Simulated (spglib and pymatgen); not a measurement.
Total pair distribution g(r) of the ideal crystal, all pairs weighted alike, broadened by a Gaussian of σ = 0.08 Å:

```
r (Å) | g(r)
      1.5 |  0.00
      1.6 |  0.02
      1.7 | ### 0.30
      1.8 | ############ 1.25
      1.9 | ################# 1.66
      2.0 | ############################## 3.01
      2.1 | ########################## 2.65
      2.2 | ##### 0.52
      2.3 |  0.02
      2.4 |  0.00
      2.5 |  0.02
      2.6 | ### 0.27
      2.7 | ######### 0.88
      2.8 | ###### 0.63
      2.9 | ##### 0.51
      3.0 | ####################### 2.29
      3.1 | ########################## 2.61
      3.2 | ####### 0.72
      3.3 | ######## 0.76
      3.4 | ############## 1.41
      3.5 | ################### 1.95
      3.6 | ############################ 2.78
      3.7 | ################## 1.79
      3.8 | ##### 0.46
      3.9 |  0.05
      4.0 | ## 0.19
      4.1 | #### 0.44
      4.2 | ##### 0.51
      4.3 | ######## 0.77
      4.4 | ##### 0.46
      4.5 | ##### 0.53
      4.6 | ####### 0.71
      4.7 | ########### 1.10
      4.8 | ################## 1.82
      4.9 | ######## 0.83
      5.0 | ####### 0.69
      5.1 | ########## 1.05
      5.2 | ########### 1.14
      5.3 | ################ 1.57
      5.4 | ########### 1.12
      5.5 | ############# 1.30
      5.6 | ############# 1.26
      5.7 | ##### 0.55
      5.8 | ## 0.24
      5.9 | ###### 0.62
      6.0 | ############## 1.42
```

Task: Which structure gives this pair distribution?
(A) Li3Fe2CuO6, C2/m (No. 12), a = 13.0412 Å, b = 2.9792 Å, c = 5.9669 Å, α = γ = 90.00°, β = 103.87°
(B) FeCuPO5, Pnma (No. 62), a = 7.6835 Å, b = 6.4825 Å, c = 7.2139 Å, α = β = γ = 90.00°
(C) VFe2(CuO2)3, P-3m1 (No. 164), a = b = 3.0626 Å, c = 17.3239 Å, α = β = 90.00°, γ = 120.00°
(D) Mg3V6(FeO6)4, P-1 (No. 2), a = 6.7652 Å, b = 8.1960 Å, c = 9.9529 Å, α = 105.40°, β = 105.10°, γ = 102.33°

Result: C, VFe2(CuO2)3, P-3m1 (No. 164), a = b = 3.0626 Å, c = 17.3239 Å, α = β = 90.00°, γ = 120.00°

Other candidates: FeCuPO5, DFT-relaxed, Materials Project mp-505811; Mg3V6(FeO6)4, DFT-relaxed, Materials Project mp-19067; Li3Fe2CuO6, DFT-relaxed, Materials Project mp-755180.

Coordinates from mp-1216357 of the Materials Project (computed, not measured). (spglib and pymatgen; tolerance 0.01 Å.)
